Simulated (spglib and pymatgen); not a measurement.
Simulated powder pattern, Fe Kα, λ = 1.93735 Å (kinematic, ideal powder, no thermal factors, no anomalous dispersion; the 14 strongest lines at most, above 1 %, up to 2θ = 90°):

| 2θ (°) | I/Imax (%) |
|---|---|
| 16.68 | 75 |
| 19.19 | 36 |
| 26.29 | 39 |
| 26.85 | 46 |
| 32.68 | 71 |
| 33.73 | 77 |
| 35.23 | 100 |
| 36.49 | 42 |
| 36.52 | 44 |
| 38.94 | 52 |
| 40.24 | 44 |
| 41.24 | 57 |
| 41.64 | 39 |
| 56.47 | 36 |

Question: Pick the candidate that matches the pattern.
(A) CsPbCl3, Pm-3m (No. 221), a = b = c = 5.6798 Å, α = β = γ = 90.00°
(B) Cs3LiPb4, Cmcm (No. 63), a = 7.5353 Å, b = 16.9516 Å, c = 10.8449 Å, α = β = γ = 90.00°
(C) CsPbF3, R3c, hexagonal axes (No. 161), a = b = 6.8940 Å, c = 16.0371 Å, α = β = 90.00°, γ = 120.00°
(D) Li8PbO6, R-3, hexagonal axes (No. 148), a = b = 5.5119 Å, c = 15.5830 Å, α = β = 90.00°, γ = 120.00°

Answer: B, Cs3LiPb4, Cmcm (No. 63), a = 7.5353 Å, b = 16.9516 Å, c = 10.8449 Å, α = β = γ = 90.00°

Other candidates: Li8PbO6, DFT-relaxed, Materials Project mp-22538; CsPbF3, DFT-relaxed, Materials Project mp-20282; CsPbCl3, DFT-relaxed, Materials Project mp-23037.

Coordinates from mp-1213704 of the Materials Project (computed, not measured). Worked out with spglib and pymatgen to 0.01 Å.
